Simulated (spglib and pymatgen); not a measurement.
Space group Cmmm (No. 65); a = 4.0509 Å, b = 21.4454 Å, c = 4.0633 Å, α = β = γ = 90.00°

```tsv
atom	site	symmetry	x	y	z
Ho	4j	m2m	0.5000	0.3314	0.5000
Ni	4i	m2m	0.0000	0.3893	0.0000
Ge	4i	m2m	0.0000	0.2836	0.0000
Ge	4j	m2m	0.5000	0.0574	0.5000
Ge	4i	m2m	0.0000	0.0576	0.0000
```

**Question.** List all atoms of the conventional cell.

**Answer.** 20 atoms, in fractional coordinates:

```csv
atom,x,y,z
Ho,0.0000,0.1686,0.5000
Ho,0.0000,0.8314,0.5000
Ho,0.5000,0.3314,0.5000
Ho,0.5000,0.6686,0.5000
Ni,0.0000,0.3893,0.0000
Ni,0.0000,0.6107,0.0000
Ni,0.5000,0.1107,0.0000
Ni,0.5000,0.8893,0.0000
Ge,0.0000,0.2836,0.0000
Ge,0.0000,0.7164,0.0000
Ge,0.5000,0.2164,0.0000
Ge,0.5000,0.7836,0.0000
Ge,0.0000,0.4426,0.5000
Ge,0.0000,0.5574,0.5000
Ge,0.5000,0.0574,0.5000
Ge,0.5000,0.9426,0.5000
Ge,0.0000,0.0576,0.0000
Ge,0.0000,0.9424,0.0000
Ge,0.5000,0.4424,0.0000
Ge,0.5000,0.5576,0.0000
```

Coordinates from mp-1079921 of the Materials Project (computed, not measured). Worked out with spglib and pymatgen to 0.01 Å.
